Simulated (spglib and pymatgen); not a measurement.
A powder of AlCu₃ is cubic.

Simulated powder pattern, Cu Kα, λ = 1.54184 Å (kinematic, ideal powder, no thermal factors, no anomalous dispersion; the 18 strongest lines at most, above 1 %, up to 2θ = 90°):

```json
[
 {"2θ (°)": "26.73", "I/Imax (%)": "8.6"},
 {"2θ (°)": "30.96", "I/Imax (%)": "4.5"},
 {"2θ (°)": "44.36", "I/Imax (%)": "100"},
 {"2θ (°)": "52.55", "I/Imax (%)": "3.8"},
 {"2θ (°)": "55.08", "I/Imax (%)": "1.1"},
 {"2θ (°)": "64.54", "I/Imax (%)": "15"},
 {"2θ (°)": "71.15", "I/Imax (%)": "1.3"},
 {"2θ (°)": "73.30", "I/Imax (%)": "1.2"},
 {"2θ (°)": "81.67", "I/Imax (%)": "29"}
]
```

**Question.** Assign Miller indices and find the cell.

**Answer.** With 1/d² = (h² + k² + l²)/a², the values of sin²θ stand in the ratios 3 : 4 : 8 : 11 : 12 : 16 : 19 : 20 : 24. Centring F, a = b = c = 5.7760 Å, α = β = γ = 90.00°. Lines: 26.73° (111), 30.96° (200), 44.36° (220), 52.55° (311), 55.08° (222), 64.54° (400), 71.15° (331), 73.30° (420), 81.67° (422). The structure behind the pattern has space group Fm-3m (No. 225); the lines alone need not fix it.

Structure: Materials Project mp-12777, relaxed with DFT. Analysis: spglib and pymatgen, 0.01 Å.
